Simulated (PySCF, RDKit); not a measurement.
Constitutional and geometric isomers with formula C2H3NO. All species are isolated molecules in the gas phase. One relaxed conformer stands for each flexible species; it need not be the lowest. Strings in code marks are SMILES.

Quantity: electronic energy of isomers of C2H3NO relative to `NC=C=O`, in kJ/mol. Force-field values (RDKit) are differences of steric energies, which aren't made for comparing isomers with other bonds.

Level 1: BP86/6-31G* // B3LYP-D3(BJ)/def2-TZVP (PySCF)
Level 2: PBE/6-31G* // B3LYP-D3(BJ)/def2-TZVP (PySCF)
Level 3: frozen-core MP2/6-31G* // B3LYP-D3(BJ)/def2-TZVP (PySCF)
Level 4: MMFF94, relaxed from the DFT geometry (RDKit)

| species | level 1 | level 2 | level 3 | level 4 |
|---|---|---|---|---|
| `[H]/N=C1\CO1` | (withheld) | (withheld) | 39.58 | -83.1 |
| `NC#CO` | 144.4 | (withheld) | 137.7 | -163.4 |
| `N=C=CO` | 66.1 | 67.3 | 76.9 | -115.1 |

### Question
Fill in the missing entries.

### Answer

- `[H]/N=C1\CO1`, level 1: 34.67
- `[H]/N=C1\CO1`, level 2: 31.13
- `NC#CO`, level 2: 144.6
